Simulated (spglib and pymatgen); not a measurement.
Simulated powder pattern, Cu Kα1, λ = 1.54056 Å (kinematic, ideal powder, no thermal factors, no anomalous dispersion; the 14 strongest lines at most, above 1 %, up to 2θ = 90°):

```csv
2θ (°),I/Imax (%)
20.19,18
28.70,15
35.34,100
41.04,49
46.15,8.0
50.85,5.9
59.43,31
63.44,3.7
67.32,2.5
71.08,36
74.76,10
78.38,1.6
81.96,2.9
89.02,5.1
```

**Question.** Pick the candidate that matches the pattern.
A) MgAl3, I4/mmm (No. 139), a = b = 4.0909 Å, c = 8.2408 Å, α = β = γ = 90.00°
B) CaMg, C2/m (No. 12), a = 12.3718 Å, b = 3.7517 Å, c = 5.8190 Å, α = γ = 90.00°, β = 111.01°
C) MgCd2, Cmcm (No. 63), a = 3.2031 Å, b = 15.7123 Å, c = 5.0186 Å, α = β = γ = 90.00°
D) MgCd3, Pm-3m (No. 221), a = b = c = 4.3950 Å, α = β = γ = 90.00°

**Answer.** D, MgCd3, Pm-3m (No. 221), a = b = c = 4.3950 Å, α = β = γ = 90.00°

Other candidates: CaMg, DFT-relaxed, Materials Project mp-1039350; MgAl3, DFT-relaxed, Materials Project mp-1038916; MgCd2, DFT-relaxed, Materials Project mp-1094763.

Coordinates from mp-1094839 of the Materials Project (computed, not measured). Analysis: spglib and pymatgen, 0.01 Å.
